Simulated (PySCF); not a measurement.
Gas-phase reaction: 2 TaCl5 + NH3 + NH = 2 TaCl4NH2 + 2 Cl

Energies from PySCF, thermal terms from the rigid-rotor harmonic-oscillator model, ideal gas at 1 bar. † marks an energy on the PBE0/def2-TZVP geometry and frequencies; other levels use their own. MP2 freezes the core. Open shells (unrestricted): NH (multiplicity 3), Cl (multiplicity 2); the rest are closed-shell singlets. Spin-orbit splitting is ignored; it lowers the true energy and changes the entropy of Cl. B3LYP is the form with VWN-RPA correlation. Ta: scalar-relativistic def2 core potential, no spin-orbit coupling. TaCl4NH2: computed as isolated molecules; such fragments, hydroxides, amides, oligomers or adducts are transient or little studied in the gas. MP2 isn't extrapolated to the basis-set limit.

```json
[
 {"level": "B3LYP/def2-TZVP†", "ΔH°(298 K), kJ": "…"},
 {"level": "BLYP/def2-TZVP†", "ΔH°(298 K), kJ": "58"},
 {"level": "HF/def2-TZVP†", "ΔH°(298 K), kJ": "59"},
 {"level": "M06-2X/def2-TZVP†", "ΔH°(298 K), kJ": "…"},
 {"level": "MP2/def2-TZVPP†", "ΔH°(298 K), kJ": "…"},
 {"level": "PBE/def2-SVP", "ΔH°(298 K), kJ": "57"},
 {"level": "PBE0/def2-SVP†", "ΔH°(298 K), kJ": "49"},
 {"level": "r2SCAN/def2-TZVP†", "ΔH°(298 K), kJ": "81"},
 {"level": "ωB97M-V/def2-TZVP†", "ΔH°(298 K), kJ": "…"},
 {"level": "ωB97X-V/def2-TZVP†", "ΔH°(298 K), kJ": "43"}
]
```

### Question
Some entries are withheld; supply them.

### Answer

- B3LYP/def2-TZVP†, ΔH°(298 K), kJ: 52
- M06-2X/def2-TZVP†, ΔH°(298 K), kJ: 38
- MP2/def2-TZVPP†, ΔH°(298 K), kJ: 59
- ωB97M-V/def2-TZVP†, ΔH°(298 K), kJ: 54
